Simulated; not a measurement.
In doubt: one-shot GW on d or f shells is unsure, so the values of those runs are not to be relied on.

Excitons in KSrCeSbO6 (F-43m).

Symmetry: F-43m, No. 216, cubic system. The conventional cell has a = 8.464 Å, b = 8.464 Å, c = 8.464 Å, α = 90.00°, β = 90.00°, γ = 90.00°. K has 12 O at 2.99 Å nearest. Nearest to Sr lie 12 O at 2.99 Å. Ce has 6 O at 2.22 Å nearest. Nearest to Sb lie 6 O at 2.01 Å. Nearest to O lie 1 Sb at 2.01 Å and 1 Ce at 2.22 Å and 2 Sr at 2.99 Å and 2 K at 2.99 Å. Farther neighbours and most contacts between anions are not listed.

```
K Sr Ce Sb O
1.0
     0.00000    4.23216    4.23216
     4.23216    0.00000    4.23216
     4.23216    4.23216    0.00000
K Sr Ce Sb O
1 1 1 1 6
Direct
  0.75000 0.75000 0.75000
  0.25000 0.25000 0.25000
  0.00000 0.00000 0.00000
  0.50000 0.50000 0.50000
  0.73741 0.26259 0.26259
  0.26259 0.73741 0.73741
  0.73741 0.73741 0.26259
  0.26259 0.26259 0.73741
  0.26259 0.73741 0.26259
  0.73741 0.26259 0.73741
```

The cell and positions are those that the Materials Project relaxed with its own functionals (PBE, PBE+U or r2SCAN), kept fixed. Spin-orbit coupling is left out unless a run names it.

A Bethe-Salpeter run (PBE orbitals; 4×4×4 mesh, bands v17 to c7, scissors 2.531 eV, screening to 150 eV, broadening 0.15 eV) has a direct gap of 4.45 eV among its transition levels and RPA ε∞ of 4.52.

Q: How strongly is the lowest exciton bound, is it bright, and where is the triplet?

The lowest singlet lies at 3.513 eV, 0.941 eV below the direct gap of 4.454 eV; all 12 listed states are dark or nearly so. The lowest triplet lies 4 meV below the lowest singlet, which need not be its partner. Averaged over the axes and within the window, the tallest peak of ε₂ lies at 6.6 eV without the electron-hole interaction and at 5.5 eV with it (not always the same feature), and its height goes from 3.5 to 3.9; the share of the area under ε₂ that lies below the direct gap goes from 2 % (broadening alone) to 15 %. One cell of this mesh carries a screened Coulomb term of about 0.42 eV (Madelung constant of a cube times e² over ε∞ and the supercell's size), and the binding is 2.2 times that, so the term does not set it; only a second mesh can show it settled.

Limits: static screening, a rigid shift from a G0W0 run not at the basis limit; f levels unsure; no spin polarisation; f levels unsure; no spin-orbit coupling.

The run (G0W0 and BSE, PBE, KSrCeSbO6, 10 atoms, k-mesh 4×4×4, cutoff 420 eV, 246 empty bands, screening cutoff 150 eV, plasmon pole) took 33 s on 1 × NVIDIA H100 80GB HBM3 (shared by up to 6 runs) with 2 threads of AMD EPYC 7R13 (Zen 3), shared host.

[Paths, hosts, dates, memory and timing lines, banners, echoed tables and standing remarks are left out of the program output.]

[Logs are printed without paths, hosts, clocks, repeated set-up lines and the standing remarks that a program may print on its own settings, such as how far it seeks lower states.]

[Runs of the session that timed out or met a known fault of the program may be left out.]

[Cells called generated may have been cut or substituted from an entry of the Crystallography Open Database or the Materials Project.]

[Hosts, paths, dates, database ids (printed as entryN), source tags and the programs' standing remarks are cut or masked in the printed files.]
